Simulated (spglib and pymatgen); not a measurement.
Film: TbSe, Fm-3m (No. 225), a = b = c = 5.7673 Å, α = β = γ = 90.00°.

Substrate: ZnO, P6₃mc (No. 186), a = b = 3.2373 Å, c = 5.2221 Å, α = β = 90.00°, γ = 120.00°; face (100).

**Question.** How well do low-index faces of TbSe match ZnO (100)? Give a small common cell within about 3 % in length and 1 % in angle.

**Answer.** One answer among several that fit: lattice matching after Zur and McGill, cells up to 250 Å², about 3 % in length and 1 % in angle, strain as put on the film; geometry alone, chemistry at the interface ignored.

| film face | film meshes | substrate meshes | area (Å²) | side 1 (Å) | side 2 (Å) | angle (°) | strain 1 (%) | strain 2 (%) |
|---|---|---|---|---|---|---|---|---|
| (001) | 10 | 10 | 169.1 | 8.32 | 20.33 | 89.3 | +2.0 | -0.3 |
| (110) | 9 | 12 | 202.9 | 9.71 | 20.89 | 90.0 | -2.8 | -1.4 |
| (111) | 15 | 13 | 219.8 | 11.03 | 20.33 | 78.7 | +2.2 | -0.3 |
| (211) | 2 | 5 | 84.5 | 8.32 | 10.93 | 68.3 | +2.0 | +1.3 |

ZnO: The structure is the DFT-relaxed one (GGA, GGA+U or r2SCAN) of Materials Project entry mp-2133.

Structure: Materials Project mp-1561, relaxed with DFT. By spglib and pymatgen, symprec 0.01 Å.
